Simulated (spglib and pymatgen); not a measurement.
Rh2O3: trigonal, a = 5.1432 Å, b = 5.1432 Å, c = 13.8875 Å, α = 90.00°, β = 90.00°, γ = 120.00°.

Compute d for (1 -1 0) and (-2 3 -1) and their interplanar angle.

d(1 -1 0) = 4.454 Å, d(-2 3 -1) = 1.671 Å, angle between normals 159.7°; both lie in the zone [111].

Compute d for (1 -1 3) and (102) and their interplanar angle.

d(1 -1 3) = 3.210 Å, d(102) = 3.749 Å, angle between normals 47.3°; both lie in the zone [-2 1 1].

Give the spacings of the planes (-1 3 1) and (230) and the angle between them.

d(-1 3 1) = 1.671 Å, d(230) = 1.022 Å, angle between normals 43.0°; both lie in the zone [-3 2 -9].

Structure: Materials Project mp-542734, relaxed with DFT. Worked out with spglib and pymatgen to 0.01 Å.
